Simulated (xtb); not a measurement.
AlCl₂, charge +1, singlet, at a GFN2-xTB geometry (such geometries of metal compounds can be far from the true shape), atoms displaced at random by about 0.1 Å a coordinate; xtb with GFN2-xTB.

The xtb input:
```
$ xtb mol.xyz --gfn 2 --chrg 1 --opt extreme --json

# file mol.xyz
3

Al    -0.01780932     0.06313467     0.08581905
Cl    -0.04794713    -0.13303126     2.01622823
Cl    -0.03921428     0.02055622    -1.80974988
```

Output, abridged:

```
   ID    Z sym.   atoms
    1   13 Al     1
    2   17 Cl     2, 3

           -------------------------------------------------
          |                Calculation Setup                |
           -------------------------------------------------

           -------------------------------------------------
          |                 G F N 2 - x T B                 |
           -------------------------------------------------

          ...................................................
          :                      SETUP                      :
          :.................................................:
          :  # basis functions                  30          :
          :  # atomic orbitals                  27          :
          :  # shells                            9          :
          :  # electrons                        16          :
          :  max. iterations                   250          :
          :  Hamiltonian                  GFN2-xTB          :
          :  restarted?                      false          :
          :  GBSA solvation                  false          :
          :  PC potential                    false          :
          :  electronic temp.          300.0000000     K    :
          :  accuracy                    1.0000000          :
          :  -> integral cutoff          0.2500000E+02      :
          :  -> integral neglect         0.1000000E-07      :
          :  -> SCF convergence          0.1000000E-05 Eh   :
          :  -> wf. convergence          0.1000000E-03 e    :
          :  Broyden damping             0.4000000          :
          :  net charge                          1          :
          :  unpaired electrons                  0          :
          ...................................................

 iter      E             dE          RMSdq      gap      omega  full diag
   1     -9.8638291 -0.986383E+01  0.494E+01    4.21       0.0  T
   2     -9.8754405 -0.116113E-01  0.258E+01    4.35       1.0  T
   3     -9.8660682  0.937224E-02  0.610E+00    3.79       1.0  T
   4     -9.8824216 -0.163534E-01  0.178E+00    4.14       1.0  T
   5     -9.8828611 -0.439414E-03  0.466E-01    4.29       1.0  T
   6     -9.8830434 -0.182331E-03  0.325E-01    4.26       1.0  T
   7     -9.8830851 -0.417149E-04  0.251E-01    4.28       1.0  T
   8     -9.8831245 -0.393902E-04  0.994E-02    4.30       1.0  T
   9     -9.8831250 -0.480067E-06  0.398E-02    4.30       1.5  T
[...]
         :: total energy              -9.831449495553 Eh    ::
 * total energy  :    -9.8314495 Eh     change       -0.1021849E-09 Eh
 * total energy  :    -9.8365757 Eh     change       -0.5126206E-02 Eh
 * total energy  :    -9.8368640 Eh     change       -0.2882927E-03 Eh
 * total energy  :    -9.8369879 Eh     change       -0.1238777E-03 Eh
 * total energy  :    -9.8369882 Eh     change       -0.3066839E-06 Eh
 * total energy  :    -9.8369883 Eh     change       -0.1611259E-06 Eh
 * total energy  :    -9.8369883 Eh     change       -0.7176837E-10 Eh
   *** GEOMETRY OPTIMIZATION CONVERGED AFTER 7 ITERATIONS ***
         :: total energy              -9.836988339800 Eh    ::
[...]
        17                         -0.2092724              -5.6946
        18                         -0.2092724              -5.6946
        19                         -0.2080802              -5.6621
       ...                                ...                  ...
        27                          1.6965714              46.1661
      -------------------------------------------------------------
                  HL-Gap            0.1468357 Eh            3.9956 eV
             Fermi-level           -0.6008416 Eh          -16.3497 eV

     #   Z          covCN         q      C6AA      α(0)
     1  13 Al       1.539     0.466   193.247    34.227
     2  17 Cl       0.770     0.267    91.398    14.624
     3  17 Cl       0.770     0.267    91.398    14.624

 Mol. C6AA /au·bohr⁶  :       1041.629102
 Mol. C8AA /au·bohr⁸  :      64304.588479
 Mol. α(0) /au        :         63.475134

Wiberg/Mayer (AO) data.
largest (>0.10) Wiberg bond orders for each atom

 ---------------------------------------------------------------------------
     #   Z sym  total        # sym  WBO       # sym  WBO       # sym  WBO
 ---------------------------------------------------------------------------
     1  13 Al   3.604 --     3 Cl   1.802     2 Cl   1.802
     2  17 Cl   1.994 --     1 Al   1.802     3 Cl   0.192
     3  17 Cl   1.994 --     1 Al   1.802     2 Cl   0.192
 ---------------------------------------------------------------------------

Topologies differ in total number of bonds
Writing topology from bond orders to xtbtopo.mol

molecular dipole:
                 x           y           z       tot (Debye)
 q only:       -0.066      -0.031       0.184
   full:       -0.066      -0.031       0.184       0.503
molecular quadrupole (traceless):
                xx          xy          yy          xz          yz          zz
 q only:       -3.748       0.004      -3.736      -0.044      -0.458       7.484
  q+dip:       -7.404       0.005      -7.374      -0.069      -0.897      14.778
   full:       -4.090       0.004      -4.076      -0.046      -0.499       8.166

optimized geometry written to: xtbopt.xyz

           -------------------------------------------------
          | TOTAL ENERGY               -9.836988339800 Eh   |
          | GRADIENT NORM               0.000002568572 Eh/α |
          | HOMO-LUMO GAP               3.995603375504 eV   |
           -------------------------------------------------

normal termination of xtb
```
